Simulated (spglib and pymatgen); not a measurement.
Cr2S2BrCl in Pmm2

Space group Pmm2 (No. 25); a = 3.504 Å, b = 4.750 Å, c = 8.173 Å, α = β = γ = 90.00°

```json
[
 {"atom": "Cr", "site": "1b", "symmetry": "mm2", "x": "0.0000", "y": "0.5000", "z": "0.1245"},
 {"atom": "Cr", "site": "1c", "symmetry": "mm2", "x": "0.5000", "y": "0.0000", "z": "0.8679"},
 {"atom": "S", "site": "1d", "symmetry": "mm2", "x": "0.5000", "y": "0.5000", "z": "0.9263"},
 {"atom": "S", "site": "1a", "symmetry": "mm2", "x": "0.0000", "y": "0.0000", "z": "0.0671"},
 {"atom": "Br", "site": "1d", "symmetry": "mm2", "x": "0.5000", "y": "0.5000", "z": "0.3448"},
 {"atom": "Cl", "site": "1a", "symmetry": "mm2", "x": "0.0000", "y": "0.0000", "z": "0.6694"}
]
```

Task: Do the factor-group analysis of the Γ-point phonons.

Result: Point group mm2, 6 atoms in the primitive cell, 18 modes. Γ = 6A1 + 6B1 + 6B2. Acoustic: A1 + B1 + B2. IR active: 5A1 + 5B1 + 5B2. Raman active: 5A1 + 5B1 + 5B2. Silent: none. (Labels as in phonopy's character tables, standard setting.)

The structure is the DFT-relaxed one (GGA, GGA+U or r2SCAN) of Materials Project entry mp-1226363. (spglib and pymatgen; tolerance 0.01 Å.)
